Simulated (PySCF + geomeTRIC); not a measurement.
Calculation: B3LYP-D3(BJ)/def2-TZVP (PySCF + geomeTRIC). fastk is a local helper that only speeds up exchange builds. No frequencies were computed at this level.

```python
import json, numpy as np
from pyscf import gto, dft
from fastk import lowrank_exchange
atoms = """
O     -0.121905     1.118386     0.722797
C     -0.133573     0.121424     0.066403
O     -1.199983    -0.481493    -0.437235
S      1.315835    -0.786886    -0.384754
H     -2.015462    -0.007755    -0.207967
H      2.155089     0.036325     0.240755
"""
def scf(charge, spin, dm0=None):
    mol = gto.M(atom=atoms, basis='def2-tzvp', ecp={}, charge=charge, spin=spin, verbose=3, max_memory=5040)
    mf = dft.KS(mol, xc='b3lyp').density_fit(auxbasis="def2-universal-jkfit")
    mf.disp = 'd3bj'
    mf.grids.level = 3
    mf.conv_tol = 1e-8
    mf.max_cycle = 60
    mf.kernel(dm0)
    if not mf.converged:
        mf = mf.newton().run(mf.mo_coeff, mf.mo_occ).undo_soscf()
    return mf
mf = scf(0, 0)
from pyscf.geomopt.geometric_solver import kernel as optimize
path = []
done, mol = optimize(mf, maxsteps=80, assert_convergence=False, callback=lambda env: path.append((env["energy"], bool(env["g_scanner"].converged))))
res = dict(converged=bool(done and path[-1][1]), energy=path[-1][0], path=[e for e, c in path], xyz=mol.atom_coords(unit="Angstrom").tolist(), nao=mol.nao)
json.dump(res, open("result.json", "w"))
```

Output:

```
converged SCF energy = -588.083404777786
Geometry optimization cycle 1
converged SCF energy = -588.08340477724
cycle 1: E = -588.083404777  dE = -588.083  norm(grad) = 0.0323329
Geometry optimization cycle 2
converged SCF energy = -588.084064038231
cycle 2: E = -588.084064038  dE = -0.000659261  norm(grad) = 0.0204963
Geometry optimization cycle 3
converged SCF energy = -588.084202695895
cycle 3: E = -588.084202696  dE = -0.000138658  norm(grad) = 0.0182385
Geometry optimization cycle 4
converged SCF energy = -588.084622960674
cycle 4: E = -588.084622961  dE = -0.000420265  norm(grad) = 0.00444042
Geometry optimization cycle 5
converged SCF energy = -588.084642521288
cycle 5: E = -588.084642521  dE = -1.95606e-05  norm(grad) = 0.000852985
Geometry optimization cycle 6
converged SCF energy = -588.084643299164
cycle 6: E = -588.084643299  dE = -7.77876e-07  norm(grad) = 0.000370362
<class 'geometric.internal.Distance'> : 5
<class 'geometric.internal.Angle'> : 4
<class 'geometric.internal.OutOfPlane'> : 1
<class 'geometric.internal.Dihedral'> : 4
<class 'geometric.internal.TranslationX'> : 1
<class 'geometric.internal.TranslationY'> : 1
<class 'geometric.internal.TranslationZ'> : 1
<class 'geometric.internal.RotationA'> : 1
<class 'geometric.internal.RotationB'> : 1
<class 'geometric.internal.RotationC'> : 1
Step    0 : Gradient = 1.320e-02/2.017e-02 (rms/max) Energy = -588.0834047772
Step    1 : Displace = 4.163e-02/6.572e-02 (rms/max) Trust = 1.000e-01 (=) Grad = 8.368e-03/1.513e-02 (rms/max) E (change) = -588.0840640382 (-6.593e-04) Quality = 0.521
Step    2 : Displace = 2.547e-02/3.852e-02 (rms/max) Trust = 1.000e-01 (=) Grad = 7.446e-03/1.081e-02 (rms/max) E (change) = -588.0842026959 (-1.387e-04) Quality = 0.157
Step    3 : Displace = 1.317e-02/2.020e-02 (rms/max) Trust = 1.274e-02 (-) Grad = 1.813e-03/2.581e-03 (rms/max) E (change) = -588.0846229607 (-4.203e-04) Quality = 0.994
Step    4 : Displace = 2.900e-03/4.875e-03 (rms/max) Trust = 1.801e-02 (+) Grad = 3.482e-04/6.019e-04 (rms/max) E (change) = -588.0846425213 (-1.956e-05) Quality = 1.035
Step    5 : Displace = 8.438e-04/1.556e-03 (rms/max) Trust = 2.547e-02 (+) Grad = 1.512e-04/2.845e-04 (rms/max) E (change) = -588.0846432992 (-7.779e-07) Quality = 1.236
Converged! =D
```

Cost: roughly 100 core-seconds.
